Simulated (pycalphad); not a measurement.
## Freezing of Sn-Al alloys with rising Al

All values are pycalphad results on the COST 507 light-alloy database (1999) (1 atm), not direct measurements. The data set is of 1999 and partly superseded. Phase fractions are per mole of atoms.

Scheil-Gulliver runs (no diffusion in the solid, steps of 2 K) beside full equilibrium.

```csv
alloy,liquidus (K),"Scheil, half solid (K)","Scheil, 80 % solid (K)","Scheil, invariant end (K)",liquid left at that end,equilibrium solidus (K)
Sn-2.83Al (at.%),?,at the invariant end,at the invariant end,502,?,502
Sn-4.25Al (at.%),568,at the invariant end,at the invariant end,502,0.98,502
Sn-5.66Al (at.%),596,at the invariant end,at the invariant end,502,0.96,502
Sn-8.49Al (at.%),638,at the invariant end,at the invariant end,502,0.93,502
```

**Question.** What belongs in the gaps?

**Answer.** 
- Sn-2.83Al (at.%), liquidus (K): 532
- Sn-2.83Al (at.%), liquid left at that end: 0.99
